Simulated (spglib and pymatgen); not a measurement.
## SrLaAl3O7 structure problem

```cif
data_Al12La4O28Sr4
_chemical_formula_sum 'Sr4 La4 Al12 O28'
_space_group_name_H-M_alt 'Cmm2'
_space_group_IT_number 35
_space_group_name_Hall 'C 2 -2'
_cell_length_a 11.23512
_cell_length_b 11.26832
_cell_length_c 5.28786
_cell_angle_alpha 90.000
_cell_angle_beta 90.000
_cell_angle_gamma 90.000
loop_
_atom_site_label
_atom_site_type_symbol
_atom_site_symmetry_multiplicity
_atom_site_Wyckoff_symbol
_atom_site_fract_x
_atom_site_fract_y
_atom_site_fract_z
_atom_site_occupancy
Sr1 Sr 4 d 0.33790 0.00000 0.51020 1
La1 La 4 e 0.00000 0.16420 0.48980 1
Al1 Al 4 d 0.14190 0.00000 0.96150 1
Al2 Al 4 e 0.00000 0.35660 0.03810 1
Al3 Al 4 c 0.25000 0.25000 0.00030 1
O1 O 8 f 0.20790 0.12590 0.81350 1
O2 O 8 f 0.12380 0.28600 0.19130 1
O3 O 4 d 0.13220 0.00000 0.29270 1
O4 O 4 e 0.00000 0.34940 0.70840 1
O5 O 2 b 0.00000 0.50000 0.16650 1
O6 O 2 a 0.00000 0.00000 0.81230 1
```

Question: Treat the ions as point charges Sr +2, La +3, Al +3, O -2: what are the Madelung potentials and the lattice sum per formula unit?

Answer: Ewald energy -395.18 eV per SrLaAl3O7 (-38129 kJ/mol). Potentials: Sr (4d) -20.35 V, La (4e) -27.48 V, Al (4d) -35.84 V, Al (4e) -36.38 V, Al (4c) -36.45 V, O (8f at 0.208, 0.126, 0.814) 24.78 V, O (8f at 0.124, 0.286, 0.191) 24.95 V, O (4d) 22.81 V, O (4e) 22.28 V, O (2b) 25.26 V, O (2a) 26.85 V (zero of potential: the cell average). This is the point-charge term alone, without repulsion, polarisation or covalency.

Coordinates from mp-1218220 of the Materials Project (computed, not measured). By spglib and pymatgen, symprec 0.01 Å.
